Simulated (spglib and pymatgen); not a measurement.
**Ho₅(GeSb)₂ in Cmce**

Space group Cmce (No. 64); a = 14.9869 Å, b = 7.8752 Å, c = 7.8979 Å, α = 90.00°, β = 90.00°, γ = 90.00°

```
atom  site  symmetry       x       y       z
----  ----  --------  ------  ------  ------
Ho     16g         1  0.1261  0.3388  0.1608
Ho      4a     2/m..  0.0000  0.0000  0.0000
Ge      8f       m..  0.0000  0.1430  0.3584
Sb      8d       2..  0.2042  0.0000  0.0000
```

**Question.** Expand the sites to the full conventional cell.

**Answer.** 36 atoms, in fractional coordinates:

```tsv
atom	x	y	z
Ho	0.1261	0.1612	0.6608
Ho	0.1261	0.3388	0.1608
Ho	0.1261	0.6612	0.8392
Ho	0.1261	0.8388	0.3392
Ho	0.3739	0.1612	0.8392
Ho	0.3739	0.3388	0.3392
Ho	0.3739	0.6612	0.6608
Ho	0.3739	0.8388	0.1608
Ho	0.6261	0.1612	0.8392
Ho	0.6261	0.3388	0.3392
Ho	0.6261	0.6612	0.6608
Ho	0.6261	0.8388	0.1608
Ho	0.8739	0.1612	0.6608
Ho	0.8739	0.3388	0.1608
Ho	0.8739	0.6612	0.8392
Ho	0.8739	0.8388	0.3392
Ho	0.0000	0.0000	0.0000
Ho	0.0000	0.5000	0.5000
Ho	0.5000	0.0000	0.5000
Ho	0.5000	0.5000	0.0000
Ge	0.0000	0.1430	0.3584
Ge	0.0000	0.3570	0.8584
Ge	0.0000	0.6430	0.1416
Ge	0.0000	0.8570	0.6416
Ge	0.5000	0.1430	0.1416
Ge	0.5000	0.3570	0.6416
Ge	0.5000	0.6430	0.3584
Ge	0.5000	0.8570	0.8584
Sb	0.2042	0.0000	0.0000
Sb	0.2042	0.5000	0.5000
Sb	0.2958	0.0000	0.5000
Sb	0.2958	0.5000	0.0000
Sb	0.7042	0.0000	0.5000
Sb	0.7042	0.5000	0.0000
Sb	0.7958	0.0000	0.0000
Sb	0.7958	0.5000	0.5000
```

Structure: Materials Project mp-1212216, relaxed with DFT. (spglib and pymatgen; tolerance 0.01 Å.)
